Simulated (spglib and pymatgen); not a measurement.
Space group Cmcm (No. 63); a = 4.778 Å, b = 17.241 Å, c = 4.559 Å, α = β = γ = 90.00°

| atom | site | symmetry | x | y | z |
|---|---|---|---|---|---|
| Ca | 4c | m2m | 0.0000 | 0.1015 | 0.7500 |
| Bi | 4c | m2m | 0.0000 | 0.5638 | 0.2500 |
| Bi | 4c | m2m | 0.0000 | 0.2559 | 0.2500 |

All Bi atoms are moved by 0.15 Å along [010], the rest is kept.

Give the symmetry of the changed crystal and its independent sites.

Orthorhombic, point group mm2 (order 4, from 8), Pearson symbol oS12. (No energy is implied.) Sites in one of the equivalent settings:

Space group Amm2 (No. 38); a = 4.5592 Å, b = 4.7782 Å, c = 17.2407 Å, α = 90.00°, β = 90.00°, γ = 90.00°

```
atom  site  symmetry       x       y       z
----  ----  --------  ------  ------  ------
Ca      2b       mm2  0.5000  0.5000  0.6015
Ca      2a       mm2  0.0000  0.0000  0.8985
Bi      2b       mm2  0.5000  0.5000  0.9449
Bi      2a       mm2  0.0000  0.0000  0.5725
Bi      2b       mm2  0.5000  0.5000  0.2529
Bi      2a       mm2  0.0000  0.0000  0.2646
```

Structure: Materials Project mp-1077466, relaxed with DFT. Worked out with spglib and pymatgen to 0.01 Å.
